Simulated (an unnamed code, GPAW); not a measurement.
**Cutoff, mesh and smearing for 2H-MoSSe under 2H-WS2, AA'**

Wanted: a convergence study on the slab 2H-MoSSe under 2H-WS2, AA'. Where a layer proves gapped, the work function hangs on where the smearing puts the Fermi level, and the band edges take its place.

Calculated with GPAW 26.7.0 and the unnamed code; unnamed-code plane waves; layer without images along its normal, relaxation of atoms and in-plane cell, with D3(BJ) dispersion, in the first sound run; inputs show where later runs differ.

## 1. Starting point

The cell holds 6 atoms: 1 Se, 1 Mo, 3 S and 1 W. Its edges and angles: a = 3.215 Å, b = 3.215 Å, c = 25.869 Å, α = 90.0°, β = 90.0°, γ = 120.0°. Regions: layer 1: 2H-MoSSe, 3 atoms (1 Se, 1 Mo and 1 S); layer 2: 2H-WS2, 3 atoms (2 S and 1 W). Vacuum lies along c.

Structure file:

```cif
data_structure
_symmetry_space_group_name_H-M 'P 1'
_symmetry_Int_Tables_number 1
_cell_length_a 3.2150
_cell_length_b 3.2150
_cell_length_c 25.8687
_cell_angle_alpha 90.000
_cell_angle_beta 90.000
_cell_angle_gamma 120.000
_cell_volume 231.56
loop_
_atom_site_label
_atom_site_type_symbol
_atom_site_fract_x
_atom_site_fract_y
_atom_site_fract_z
_atom_site_occupancy
Se1 Se 0.33333 0.66667 0.30925 1
Mo2 Mo 0.00000 0.00000 0.37916 1
S3 S 0.33333 0.66667 0.44042 1
S4 S 0.00000 0.00000 0.55639 1
W5 W 0.33333 0.66667 0.62357 1
S6 S 0.00000 0.00000 0.69075 1
```

## 2. Relaxing the atoms

The atoms are relaxed first, since the surface dipole, and with it the work function, follows the positions of the outer layers.

Contents of input.yaml:

```yaml
crystal:
  lattice:
    - [3.215, 0.0, 0.0]
    - [-1.6075, 2.7842716732, 0.0]
    - [0.0, 0.0, 25.8686916092]
  atoms:
    - { symbol: Se, position: [0.3333333333, 0.6666666667, 0.3092541409] }
    - { symbol: Mo, position: [0.0, 0.0, 0.3791620238] }
    - { symbol: S, position: [0.3333333333, 0.6666666667, 0.4404193126] }
    - { symbol: S, position: [0.0, 0.0, 0.5563896155] }
    - { symbol: W, position: [0.3333333333, 0.6666666667, 0.6235677373] }
    - { symbol: S, position: [0.0, 0.0, 0.6907458591] }
  periodic: [true, true, false]
kpoints:
  mp_grid: { grid: [12, 12, 1] }
hamiltonian:
  xc: pbe
  dispersion: d3bj
scf:
  occupations: { method: fermi_dirac, width: 0.05 }
relax:
  f_tol: 0.01
  max_steps: 90
  cell: {}
```

Launch:

```console
$ dft run input.yaml --threads 4 --pin off --max-ram 8192MiB --backend cpu --events-out ev --progress --plain --runs-dir out
```

Numbers of over 12 decimals in the logs are rounded to 6 here.

What it wrote:

```text
Warning: crystal.periodic: the lattice vector that does not repeat stood 0.000° off the slab's normal, 25.869 Å along it as the deck builds it. The run solves the slab on a vector along the normal, 43.537 Å long, with every atom where it was (on the deck's vector they left 16.00 Å outside them, and the widest stretch free of ions among them is 3.00 Å). A fractional position that the run reports is one of the run's ce [...]
crystal.periodic: the lattice vector that does not repeat stood 0.000° off the slab's normal, 25.869 Å along it as the deck builds it. The run solves the slab on a vector along the normal, 43.537 Å long, with every atom where it was (on the deck's vector they left 16.00 Å outside them, and the widest stretch free of ions among them is 3.00 Å). A fractional position that the run reports is one of the run's cell, which [...]
Engine: dft, aarch64-unknown-linux-gnu
Pseudopotentials: kind: paw
Pseudopotential: Se, paw, valence charge 16, recommended cutoff 420 eV (normal), Se.paw
Pseudopotential: Mo, paw, valence charge 14, recommended cutoff 420 eV (normal), Mo.paw
Pseudopotential: S, paw, valence charge 6, recommended cutoff 420 eV (normal), S.paw
Pseudopotential: W, paw, valence charge 14, recommended cutoff 420 eV (normal), W.paw
Functional definition: PBE
  parameter kappa = 0.804
  parameter beta = 0.066725
  exchange = pbe_x(kappa = kappa, mu = beta*pi^2/3)
  correlation = pbe_c(beta = beta)
Crystal: 6 atoms, lattice volume = 389.722 Å³
Basis set: ecut = 420 eV, 7729 PW (Γ), exchange–correlation on 48×48×600 points (8 copies of the dense FFT grid, shifted against one another)
Bands: 38, of which v1, the nominal top of the filled ones, is band 31 counted from 1 (30 counted from 0)
Symmetry: 6 space group operations
Space group: P3m1 (ITA 156), of the structure as read, at distance tolerance 7.3e-5 Å
k-points: 19 of 144 (time reversal used)
Non-local potential: Se, projectors of the file, l = 0: 2, l = 1: 2, l = 2: 3, l = 3: 1
Non-local potential: Mo, projectors of the file, l = 0: 3, l = 1: 2, l = 2: 2, l = 3: 1
Non-local potential: S, projectors of the file, l = 0: 2, l = 1: 2, l = 2: 2
Non-local potential: W, projectors of the file, l = 0: 3, l = 1: 2, l = 2: 2, l = 3: 1
PAW form: soft (Blöchl's): semilocal exchange-correlation on the pseudo side does not see the compensation charge
PAW one-centre angular grid: Se, 590 points (default); XC on 64 Gauss nodes
PAW one-centre angular grid: Mo, 590 points (default); XC on 64 Gauss nodes
PAW one-centre angular grid: S, 110 points (default); XC on 64 Gauss nodes
PAW one-centre angular grid: W, 590 points (default); XC on 64 Gauss nodes
Initial density: superposition of atomic densities (neutral atoms: chi_scale 0, normalization atom), corrected by the library's trained network
Initial wavefunctions: pseudopotential atomic-orbital guess
Functional: x = pbe(κ = 0.804, μ = 0.219515), c = pbe(β = 0.066725)
SCF iter   1: F=—  HF=-23522.456532 eV  |F-HF|=—  |Δ(HF+E_count)|=         —  Δρ=4.04e-3  dr2=4.70e-1  ethr=1.77e-3  ⟨swp⟩=13.4  Hψ=4874  notcnv=0
preconditioner: auto → Resta (q_TF=auto, 2.008 Å⁻¹)  ε∞=3.2  [insulator: Δε(μ)=1.031 eV  Ē_g=7.623 eV  σ=0.050 eV  W_gap=1.00  n_scr=26 (ndim 8)  ℏωp=11.3 eV  f_vac=0.689  D(μ)=0.00/eV (n_scr^D=0)  ε∞_Penn≈3.2  vacuum switching on, ρ_ref=4.2e-3 e/Å³]
SCF iter   2: F=—  HF=-23522.496758 eV  |F-HF|=—  |Δ(HF+E_count)|=   4.02e-2  Δρ=5.05e-3  dr2=8.87e-1  ethr=7.59e-4  ⟨swp⟩=4.0  Hψ=1363  notcnv=0  defer=24
SCF iter   3: F=—  HF=-23522.432537 eV  |F-HF|=—  |Δ(HF+E_count)|=   6.42e-2  Δρ=2.05e-3  dr2=6.45e-2  ethr=7.59e-4  ⟨swp⟩=2.6  Hψ=992  notcnv=0  defer=24
SCF iter   4: F=—  HF=-23522.437747 eV  |F-HF|=—  |Δ(HF+E_count)|=   5.21e-3  Δρ=1.21e-3  dr2=4.13e-2  ethr=1.04e-4  ⟨swp⟩=3.3  Hψ=1391  notcnv=0  defer=25
SCF iter   5: F=—  HF=-23522.434677 eV  |F-HF|=—  |Δ(HF+E_count)|=   3.07e-3  Δρ=4.51e-4  dr2=5.60e-3  ethr=6.65e-5  ⟨swp⟩=1.9  Hψ=850  notcnv=0  defer=25
SCF iter   6: F=—  HF=-23522.434484 eV  |F-HF|=—  |Δ(HF+E_count)|=   1.93e-4  Δρ=2.25e-4  dr2=6.67e-4  ethr=9.04e-6  ⟨swp⟩=3.2  Hψ=1175  notcnv=0  defer=21
SCF iter   7: F=—  HF=-23522.434434 eV  |F-HF|=—  |Δ(HF+E_count)|=   5.00e-5  Δρ=1.16e-4  dr2=2.04e-4  ethr=1.08e-6  ⟨swp⟩=3.8  Hψ=1526  notcnv=0  defer=21
SCF iter   8: F=—  HF=-23522.434425 eV  |F-HF|=—  |Δ(HF+E_count)|=   9.46e-6  Δρ=5.03e-5  dr2=3.85e-5  ethr=3.29e-7  ⟨swp⟩=2.4  Hψ=966  notcnv=0  defer=21
SCF iter   9: F=—  HF=-23522.434192 eV  |F-HF|=—  |Δ(HF+E_count)|=   2.33e-4  Δρ=2.80e-5  dr2=1.01e-5  ethr=6.21e-8  ⟨swp⟩=2.9  Hψ=1133  notcnv=0  defer=21
SCF iter  10: F=—  HF=-23522.434191 eV  |F-HF|=—  |Δ(HF+E_count)|=   6.68e-7  Δρ=1.74e-5  dr2=4.61e-6  ethr=1.63e-8  ⟨swp⟩=2.8  Hψ=1354  notcnv=0  defer=21
SCF iter  11: F=-23522.434191 eV  HF=-23522.434191 eV  |F-HF|=5.88e-9  |Δ(HF+E_count)|=   3.90e-7  Δρ=2.96e-6  dr2=6.60e-8  ethr=1.61e-10  ⟨swp⟩=6.9  Hψ=4279  notcnv=0
SCF 1 converged in 11 iterations: F = -23522.434191 eV  dr2 = 6.60e-8
  greatest PAW one-centre occupation: 1.000 electrons in one spin orbital (limit 2), on the Se atom at site 0 (counted from 0), in its partial waves of l = 2
relax step   1: F+E_penalty+E_count = -23522.43419098 eV  Δ(F+E_penalty+E_count) = +0.000e0 eV  max|allowed force component| = 2.807e0 eV/Å  Δτ_max = 0.0000 Å  P = -10.626 N/m  Ω = 389.722 Å³  fix = [c, alpha, beta]  reactions: c +0.000 N/m  (11 SCF iters, dr2 threshold 1.00e-7 eV, accepted)
Crystal: 6 atoms, lattice volume = 385.303 Å³
Basis set: ecut = 420 eV, 7621 PW (Γ), exchange–correlation on 48×48×600 points (8 copies of the dense FFT grid, shifted against one another)
Initial density: handed on by an earlier stage of this run
Initial wavefunctions: those handed on with the density
iter 1 solved again at ethr=4.04e-4 eV; its pass at ethr=3.10e-3 eV (dr2=2.50e-1 eV) is discarded
SCF iter   1: F=—  HF=-23523.132252 eV  |F-HF|=—  |Δ(HF+E_count)|=         —  Δρ=6.75e-3  dr2=2.97e-1  ethr=4.04e-4  ⟨swp⟩=2.8  Hψ=5239  notcnv=0  defer=2
eigensolver tolerance schedule calibrated: the retry pair's looser diagonalisation under-reported the residual by θ = 0.16 (0.18/decade); ethr = c·dr2/N_el runs at the constant in force after the calibration composes with the one it found (an armed cap, an earlier calibration), c = 3.2e-2
preconditioner: auto → Resta (q_TF=auto, 2.012 Å⁻¹)  ε∞=3.0  [insulator: Δε(μ)=1.176 eV  Ē_g=8.123 eV  σ=0.050 eV  W_gap=1.00  n_scr=26 (ndim 8)  ℏωp=11.4 eV  f_vac=0.697  D(μ)=0.00/eV (n_scr^D=0)  ε∞_Penn≈3.0  vacuum switching on, ρ_ref=4.8e-3 e/Å³]
[...]
iter 1 solved again at ethr=5.42e-4 eV; its pass at ethr=3.10e-3 eV (dr2=3.36e-1 eV) is discarded
SCF iter   1: F=—  HF=-23523.157551 eV  |F-HF|=—  |Δ(HF+E_count)|=         —  Δρ=1.07e-2  dr2=3.41e-1  ethr=5.42e-4  ⟨swp⟩=2.7  Hψ=5407  notcnv=0
preconditioner: auto → Resta (q_TF=auto, 2.016 Å⁻¹)  ε∞=2.9  [insulator: Δε(μ)=1.016 eV  Ē_g=8.208 eV  σ=0.050 eV  W_gap=1.00  n_scr=26 (ndim 8)  ℏωp=11.4 eV  f_vac=0.703  D(μ)=0.00/eV (n_scr^D=0)  ε∞_Penn≈2.9  vacuum switching on, ρ_ref=4.9e-3 e/Å³]
SCF iter   2: F=—  HF=-23523.123694 eV  |F-HF|=—  |Δ(HF+E_count)|=   3.39e-2  Δρ=5.13e-3  dr2=2.04e-1  ethr=5.42e-4  ⟨swp⟩=4.1  Hψ=1215  notcnv=0  defer=2
SCF iter   3: F=—  HF=-23523.121421 eV  |F-HF|=—  |Δ(HF+E_count)|=   2.27e-3  Δρ=3.90e-3  dr2=1.90e-1  ethr=3.30e-4  ⟨swp⟩=4.4  Hψ=1510  notcnv=0  defer=9
SCF iter   4: F=—  HF=-23523.108861 eV  |F-HF|=—  |Δ(HF+E_count)|=   1.26e-2  Δρ=1.04e-3  dr2=1.32e-2  ethr=3.07e-4  ⟨swp⟩=3.6  Hψ=1154  notcnv=0  defer=21
SCF iter   5: F=—  HF=-23523.108042 eV  |F-HF|=—  |Δ(HF+E_count)|=   8.19e-4  Δρ=6.65e-4  dr2=1.25e-3  ethr=2.13e-5  ⟨swp⟩=3.0  Hψ=1253  notcnv=0  defer=22
SCF iter   6: F=—  HF=-23523.108149 eV  |F-HF|=—  |Δ(HF+E_count)|=   1.07e-4  Δρ=3.51e-4  dr2=1.12e-3  ethr=2.02e-6  ⟨swp⟩=3.5  Hψ=1683  notcnv=0  defer=22
SCF iter   7: F=—  HF=-23523.107968 eV  |F-HF|=—  |Δ(HF+E_count)|=   1.81e-4  Δρ=1.69e-4  dr2=1.48e-4  ethr=1.80e-6  ⟨swp⟩=2.6  Hψ=1016  notcnv=0  defer=22
SCF iter   8: F=—  HF=-23523.107736 eV  |F-HF|=—  |Δ(HF+E_count)|=   2.33e-4  Δρ=5.54e-5  dr2=2.24e-5  ethr=2.39e-7  ⟨swp⟩=3.3  Hψ=1659  notcnv=0  defer=22
SCF iter   9: F=—  HF=-23523.107736 eV  |F-HF|=—  |Δ(HF+E_count)|=   2.76e-7  Δρ=3.60e-5  dr2=7.13e-6  ethr=3.61e-8  ⟨swp⟩=3.3  Hψ=1276  notcnv=0  defer=22
SCF iter  10: F=-23523.107735 eV  HF=-23523.107735 eV  |F-HF|=2.66e-7  |Δ(HF+E_count)|=   7.36e-7  Δρ=8.19e-6  dr2=3.23e-7  ethr=9.68e-10  ⟨swp⟩=6.2  Hψ=4265  notcnv=0
SCF 3 converged in 10 iterations: F = -23523.107735 eV  dr2 = 3.23e-7
relax step   3: F+E_penalty+E_count = -23523.10773534 eV  Δ(F+E_penalty+E_count) = -3.194e-2 eV  max|allowed force component| = 1.469e-1 eV/Å  Δτ_max = 0.1937 Å  P = +0.511 N/m  Ω = 380.351 Å³  energy of the carried Pulay correction = +3.514e-4 eV  fix = [c, alpha, beta]  reactions: c +0.000 N/m  (10 SCF iters, dr2 threshold 6.00e-7 eV, accepted)
[...]
relax step   4: F+E_penalty+E_count = -23523.11011358 eV  Δ(F+E_penalty+E_count) = -2.378e-3 eV  max|allowed force component| = 2.096e-2 eV/Å  Δτ_max = 0.0438 Å  P = -0.065 N/m  Ω = 382.384 Å³  energy of the carried Pulay correction = +2.745e-4 eV  fix = [c, alpha, beta]  reactions: c -0.000 N/m  (9 SCF iters, dr2 threshold 6.00e-7 eV, accepted)
[...]
relax step   5: F+E_penalty+E_count = -23523.11043469 eV  Δ(F+E_penalty+E_count) = -3.211e-4 eV  max|allowed force component| = 4.414e-3 eV/Å  Δτ_max = 0.0156 Å  P = -0.034 N/m  Ω = 382.377 Å³  energy of the carried Pulay correction = +2.748e-4 eV  fix = [c, alpha, beta]  reactions: c -0.000 N/m  (10 SCF iters, dr2 threshold 2.74e-8 eV, accepted)
Initial wavefunctions: pseudopotential atomic-orbital guess (no wavefunctions were taken with the density)
iter 1 solved again at ethr=9.07e-8 eV; its pass at ethr=3.10e-3 eV (dr2=5.62e-5 eV) is discarded
SCF iter   1: F=—  HF=-23523.110286 eV  |F-HF|=—  |Δ(HF+E_count)|=         —  Δρ=1.58e-5  dr2=1.41e-7  ethr=9.07e-8  ⟨swp⟩=6.6  Hψ=8987  notcnv=0
preconditioner: auto → Resta (q_TF=auto, 2.015 Å⁻¹)  ε∞=2.9  [insulator: Δε(μ)=0.972 eV  Ē_g=8.180 eV  σ=0.050 eV  W_gap=1.00  n_scr=26 (ndim 8)  ℏωp=11.4 eV  f_vac=0.701  D(μ)=0.00/eV (n_scr^D=0)  ε∞_Penn≈2.9  vacuum switching on, ρ_ref=4.9e-3 e/Å³]
SCF iter   2: F=—  HF=-23523.110122 eV  |F-HF|=—  |Δ(HF+E_count)|=   1.64e-4  Δρ=8.00e-6  dr2=3.65e-8  ethr=2.28e-10  ⟨swp⟩=4.5  Hψ=2106  notcnv=0
SCF iter   3: F=—  HF=-23523.110122 eV  |F-HF|=—  |Δ(HF+E_count)|=   2.75e-8  Δρ=1.63e-6  dr2=1.36e-8  ethr=5.88e-11  ⟨swp⟩=3.1  Hψ=1550  notcnv=0
SCF iter   4: F=—  HF=-23523.110122 eV  |F-HF|=—  |Δ(HF+E_count)|=  7.79e-10  Δρ=6.12e-7  dr2=2.41e-9  ethr=2.20e-11  ⟨swp⟩=2.9  Hψ=1252  notcnv=0
SCF iter   5: F=—  HF=-23523.110122 eV  |F-HF|=—  |Δ(HF+E_count)|=  3.06e-10  Δρ=2.29e-7  dr2=2.74e-10  ethr=3.89e-12  ⟨swp⟩=3.4  Hψ=1486  notcnv=0
SCF iter   6: F=—  HF=-23523.110122 eV  |F-HF|=—  |Δ(HF+E_count)|=  2.98e-10  Δρ=1.18e-7  dr2=1.55e-10  ethr=1.00e-12  ⟨swp⟩=2.6  Hψ=1108  notcnv=0
SCF iter   7: F=—  HF=-23523.110122 eV  |F-HF|=—  |Δ(HF+E_count)|=  1.42e-10  Δρ=5.47e-8  dr2=3.37e-11  ethr=1.00e-12  ⟨swp⟩=1.3  Hψ=761  notcnv=0
SCF iter   8: F=-23523.110122 eV  HF=-23523.110122 eV  |F-HF|=3.64e-11  |Δ(HF+E_count)|=  7.28e-11  Δρ=2.30e-8  dr2=4.62e-12  ethr=1.00e-12  ⟨swp⟩=10.0  Hψ=4474  notcnv=0
SCF 6 converged in 8 iterations: F = -23523.110122 eV  dr2 = 4.62e-12
relax step   6: F+E_penalty+E_count = -23523.11012205 eV  Δ(F+E_penalty+E_count) = +3.126e-4 eV  max|allowed force component| = 4.497e-3 eV/Å  Δτ_max = 0.0000 Å  P = -0.030 N/m  Ω = 382.377 Å³  fix = [c, alpha, beta]  reactions: c -0.000 N/m  stress off target by 3.02e-2 N/m on what of the cell is left free  SCF on the basis re-selected at this cell (its energy is not comparable with the rows above)  (8 SCF iters)
basis re-selected at this cell: Δ(F+E_penalty+E_count) = +3.126e-4 eV, ΔP = +0.003 N/m vs the last step (what re-selecting the basis moved, of the pressure what is left beyond the Pulay correction that the steps carried, after the strain that the cell walked since its last selection, with what the two solves' SCF thresholds leave and, on support functions, any second-order correction that the steps lacked; it is no m [...]
SCF converged after 8 iterations
Free energy (F): -23523.110122 eV
Harris-Foulkes:  -23523.110122 eV  (|F-HF|=3.64e-11)
Internal energy: -23523.110119 eV  (E = F + TS)
E sigma→0 (E₀):  -23523.110121 eV
Entropy (-TS):   -0.000003 eV (-0.000 meV/atom)
Fermi energy:    -4.460820 eV
--- Per-component energies (eV) ---
  E_band       = -1708.876377
  E_kinetic    = 1335.068379
  E_local      = -279828.719937  (includes V_loc(G=0)·N_el)
  E_nonlocal   = -367.085932
  E_hartree    = 139024.108622
  E_xc         = -848.268646
  E_vxc        = -831.454064  (∫ρ·V_xc dr)
  E_paw        = -15475.914650  (= ΣΔE_a)
  E_vpaw       = -64.901425  (= ΣTr[D̂ρ^β])
  E_aug_tail   = -0.000613  (compensation charges beyond the density's cutoff)
  E_ewald      = 132639.983731
  E_disp       = -2.281072  (pairwise vdW)
  E_smearing   = -0.000003  (= −TS)
  E_closure    = -0.000000  (closes the sum)
  Σ components = -23523.110122   (vs F -23523.110122, Δ=0.00e0)
--- Forces (eV/Å), atoms counted from 1 ---
  atom   1  Se     0.00000000    -0.00000000     0.00070120
  atom   2  Mo    -0.00000000    -0.00000000     0.00053170
  atom   3  S      0.00000000    -0.00000000     0.00139923
  atom   4  S      0.00000000     0.00000000    -0.00449664
  atom   5  W      0.00000000    -0.00000000    -0.00232127
  atom   6  S     -0.00000000     0.00000000     0.00418518
  max |Σ_I F_I| component: 5.84e-7 eV/Å
--- 2D stress c σ (N/m, compression-positive) ---
       -0.030197       0.000000      -0.000000
        0.000000      -0.030197      -0.000000
       -0.000000      -0.000000      -0.000000
  P = ½ c Tr σ = -0.0302 N/m
--- Relaxed structure (5 steps of the walk, 5 accepted, 1 SCFs on fresh bases) ---
  F+E_penalty+E_count = -23523.11012205 eV   max|allowed force component| = 4.497e-3 eV/Å   (the final SCF, on the basis selected at the relaxed cell)
  cell:  # Å, volume = 382.3766 Å³
    - [3.184558, 0.0, 0]
    - [-1.592279, 2.757908, 0]
    - [0, 0, 43.537383]
  atoms:
    - { symbol: Se, position: [0.333333, 0.666667, 0.188860] }
    - { symbol: Mo, position: [0, -3.700743415524894e-17, 0.228378] }
    - { symbol: S, position: [0.333333, 0.666667, 0.263799] }
    - { symbol: S, position: [0, -3.700743415524894e-17, 0.331114] }
    - { symbol: W, position: [0.333333, 0.666667, 0.367056] }
    - { symbol: S, position: [0, -3.700743415524894e-17, 0.403035] }
```

Run time: 48 s. Hardware: 4 threads of Arm Neoverse V1, shared host; peak memory 0.85 GiB.

The steps of the relaxation:

```
step  energy less that of the first step (eV)  largest force component (eV/Å)  volume (Å³)
   1                                   0.0000                          2.8066       389.72
   2                                  -0.6416                          0.5220       385.30
   3                                  -0.6735                          0.1469       380.35
   4                                  -0.6759                          0.0210       382.38
   5                                  -0.6762                          0.0044       382.38
  6*                                  -0.6759                          0.0045       382.38
```

Relaxation steps marked * repeat the geometry before them on a plane-wave basis chosen anew for their cell, so energy and pressure can jump there.

The run keeps the 6 symmetry operations that it works with, so distortions that break them were not tested.

```
cell as run  before  after  change
      a (Å)   3.215  3.185  -0.9 %
      b (Å)   3.215  3.185  -0.9 %
```

The atoms that moved most (Å, along periodic axes as changes of fractional coordinates times the final cell, across vacuum about the mean position):

```
atom     dx     dy      dz  length
  S6  0.000  0.000  -0.322   0.322
 Se1  0.000  0.000   0.222   0.222
  W5  0.000  0.000  -0.150   0.150
 Mo2  0.000  0.000   0.135   0.135
  S3  0.000  0.000   0.092   0.092
  S4  0.000  0.000   0.023   0.023
```

Final coordinates:

```xyz
6
Lattice="3.1846 0.0000 0.0000 -1.5923 2.7579 0.0000 0.0000 0.0000 43.5374" Properties=species:S:1:pos:R:3
Se    0.0000    1.8386    8.2225
Mo    0.0000    0.0000    9.9430
S     0.0000    1.8386   11.4851
S     0.0000    0.0000   14.4158
W     0.0000    1.8386   15.9807
S     0.0000    0.0000   17.5471
```

Numbers from this step:

- free energy: -23523.1101 eV
- gap by band count: 0.9715 eV
- symmetry operations: 6

The relaxation lowered the energy of the cell by 0.676 eV.

(Part 1 of 3 ends here.)

[Logs are printed without paths, hosts, clocks, repeated set-up lines and the standing remarks that a program may print on its own settings, such as how far it seeks lower states.]

[Hosts, paths, dates, database ids (printed as entryN), source tags and the programs' standing remarks are cut or masked in the printed files.]
